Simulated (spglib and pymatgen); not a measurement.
# Zr$_{2}$As$_{3}$Se structure problem

The cell below is in an arbitrary setting: basis, origin, orientation and order of atoms are not standard.

```cif
data_As6Se2Zr4
_chemical_formula_sum 'As6 Se2 Zr4'
_space_group_name_H-M_alt 'P 1'
_space_group_IT_number 1
_cell_length_a 8.99870
_cell_length_b 3.82951
_cell_length_c 9.77966
_cell_angle_alpha 113.053
_cell_angle_beta 125.935
_cell_angle_gamma 90.000
loop_
_space_group_symop_operation_xyz
  'x, y, z'
loop_
_atom_site_label
_atom_site_type_symbol
_atom_site_fract_x
_atom_site_fract_y
_atom_site_fract_z
_atom_site_occupancy
As1 As 0.46162 0.04347 0.91389 1
As2 As 0.77297 0.23211 0.60253 1
As3 As 0.96162 0.54347 0.41389 1
As4 As 0.52297 0.48211 0.35253 1
As5 As 0.27297 0.73211 0.10253 1
As6 As 0.02297 0.98211 0.85253 1
Se1 Se 0.83392 0.67116 0.04158 1
Se2 Se 0.33392 0.17116 0.54158 1
Zr1 Zr 0.65548 0.84960 0.22002 1
Zr2 Zr 0.14132 0.36376 0.23418 1
Zr3 Zr 0.64132 0.86376 0.73418 1
Zr4 Zr 0.15548 0.34960 0.72002 1
```

Task: Find the space group, the conventional cell and the occupied Wyckoff positions.

Result: Tetragonal, point group 4mm, Pearson symbol tP6; the primitive cell holds 6 atoms. Sites, in one of the equivalent choices of origin:

Space group P4mm (No. 99); a = b = 3.830 Å, c = 8.143 Å, α = β = γ = 90.00°

```
atom  site  symmetry       x       y       z
----  ----  --------  ------  ------  ------
Zr      1b       4mm  0.5000  0.5000  0.7366
Zr      1a       4mm  0.0000  0.0000  0.2649
As      2c      2mm.  0.0000  0.5000  0.9999
As      1b       4mm  0.5000  0.5000  0.3771
Se      1a       4mm  0.0000  0.0000  0.6218
```

Structure: Materials Project mp-1215455, relaxed with DFT. Worked out with spglib and pymatgen to 0.01 Å.
